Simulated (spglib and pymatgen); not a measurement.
An unreduced description of a crystal follows.

```xyz
21
Lattice="-9.4988 6.4926 4.5232 -9.8535 6.3543 0.6810 -7.8067 -1.7520 4.6636" Properties=species:S:1:pos:R:3 pbc="T T T"
C    -16.6325     7.4821     5.4910
C    -15.4210     3.9324     5.5069
C    -15.9015     8.6273     5.3823
C    -10.4942     0.7552     5.1664
Ni   -18.4691     6.9496     5.6797
Ni   -10.2948     4.0198     3.0906
Ni   -16.3486     5.5821     5.5332
Ni   -12.7404     5.5970     3.2596
Ni   -13.8385     4.9406     5.3245
Ni   -18.6955    11.1688     5.5488
Ni   -11.3403     4.8775     5.0962
Ni   -10.2420     2.6212     5.0760
Ni    -6.6866     4.0346     0.8170
Ni   -15.2436     4.0015     7.4280
Ni   -20.1703     7.1787     7.7685
Ni    -4.5661     2.6672     0.6705
Ni   -12.4385     7.1338     5.1164
Y    -10.3020     6.7127     2.9944
Y     -8.0778     2.5901     2.9374
Y    -22.2320     9.3966     7.8790
Y     -5.1040     0.6723     2.7318
```

Reduce this cell to its standard setting and name the space group.

Orthorhombic, point group mmm, Pearson symbol oS42; the primitive cell holds 21 atoms. Sites, in one of the equivalent choices of origin:

Space group Cmmm (No. 65); a = 11.744 Å, b = 12.062 Å, c = 3.861 Å, α = 90.00°, β = 90.00°, γ = 90.00°

```tsv
atom	site	symmetry	x	y	z
Y	4j	m2m	0.5000	0.3121	0.5000
Y	4h	2mm	0.1509	0.5000	0.5000
Ni	4f	..2/m	0.2500	0.2500	0.5000
Ni	2a	mmm	0.0000	0.0000	0.0000
Ni	8p	..m	0.1076	0.3235	0.0000
Ni	8p	..m	0.1825	0.1082	0.0000
Ni	4h	2mm	0.3759	0.5000	0.5000
C	4i	m2m	0.0000	0.4435	0.0000
C	4e	..2/m	0.2500	0.2500	0.0000
```

Structure: Materials Project mp-1191870, relaxed with DFT. (spglib and pymatgen; tolerance 0.01 Å.)
